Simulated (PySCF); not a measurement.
CH₆AsBO₂. Atoms are numbered in the order given.

```xyz
11

B     -0.2106     0.4026    -0.4703
As     0.3780    -0.4661     1.3030
H     -0.5472    -1.6591     1.1318
H     -0.6347     0.2951     2.1538
O     -0.5959     1.7060    -0.6003
H     -0.6588     2.1736     0.2400
O     -0.1082    -0.3697    -1.5765
C     -0.4121     0.1632    -2.8585
H     -0.2456    -0.6304    -3.5999
H     -1.4616     0.4955    -2.9122
H      0.2343     1.0237    -3.0955
```

The structure is a stationary point at r2SCAN-D4/def2-SVP. The structure was generated by enumeration, and PubChem lists no compound with its InChIKey, so it may never have been made. Other conformers were not sampled.

All values below come from PBE/def2-TZVP (PySCF).

ESP charges are fitted to the potential on shells at 1.4 to 2.0 van der Waals radii. Atomic charges (e):

```json
[
 {"atom": "B1", "ESP fit": "0.42", "Mulliken": "___", "IAO": "0.30", "meta-Löwdin": "0.28", "Löwdin": "-1.16"},
 {"atom": "As2", "ESP fit": "-0.21", "Mulliken": "-0.18", "IAO": "0.03", "meta-Löwdin": "-0.04", "Löwdin": "0.35"},
 {"atom": "H3", "ESP fit": "0.04", "Mulliken": "0.06", "IAO": "0.00", "meta-Löwdin": "0.02", "Löwdin": "0.01"},
 {"atom": "H4", "ESP fit": "0.01", "Mulliken": "0.03", "IAO": "-0.03", "meta-Löwdin": "-0.01", "Löwdin": "0.00"},
 {"atom": "O5", "ESP fit": "-0.60", "Mulliken": "___", "IAO": "-0.53", "meta-Löwdin": "-0.49", "Löwdin": "0.20"},
 {"atom": "H6", "ESP fit": "0.42", "Mulliken": "___", "IAO": "0.38", "meta-Löwdin": "0.36", "Löwdin": "0.21"},
 {"atom": "O7", "ESP fit": "-0.18", "Mulliken": "___", "IAO": "-0.37", "meta-Löwdin": "-0.35", "Löwdin": "0.35"},
 {"atom": "C8", "ESP fit": "-0.42", "Mulliken": "-0.20", "IAO": "-0.22", "meta-Löwdin": "-0.14", "Löwdin": "-0.31"},
 {"atom": "H9", "ESP fit": "0.16", "Mulliken": "0.13", "IAO": "0.16", "meta-Löwdin": "0.13", "Löwdin": "0.11"},
 {"atom": "H10", "ESP fit": "0.17", "Mulliken": "0.12", "IAO": "0.14", "meta-Löwdin": "0.12", "Löwdin": "0.12"},
 {"atom": "H11", "ESP fit": "0.19", "Mulliken": "0.12", "IAO": "0.14", "meta-Löwdin": "0.12", "Löwdin": "0.12"}
]
```

Q: Complete the blanks. (Estimate from the structure and the level; the computed values follow.)

A: 
- B1, Mulliken: 0.16
- O5, Mulliken: -0.36
- H6, Mulliken: 0.32
- O7, Mulliken: -0.21

Computed Mayer and Wiberg (Löwdin basis) orders of the bonds:
| bond | Mayer | Wiberg |
|---|---|---|
| B1–As2 | 1.10 | 1.44 |
| As2–H3 | 0.95 | 0.94 |
| As2–H4 | 0.95 | 0.95 |
| B1–O5 | 1.34 | 2.01 |
| O5–H6 | 0.88 | 0.95 |
| B1–O7 | 1.34 | 1.91 |
| O7–C8 | 0.93 | 1.39 |
| C8–H9 | 0.97 | 0.94 |
| C8–H10 | 0.96 | 0.93 |
| C8–H11 | 0.96 | 0.93 |
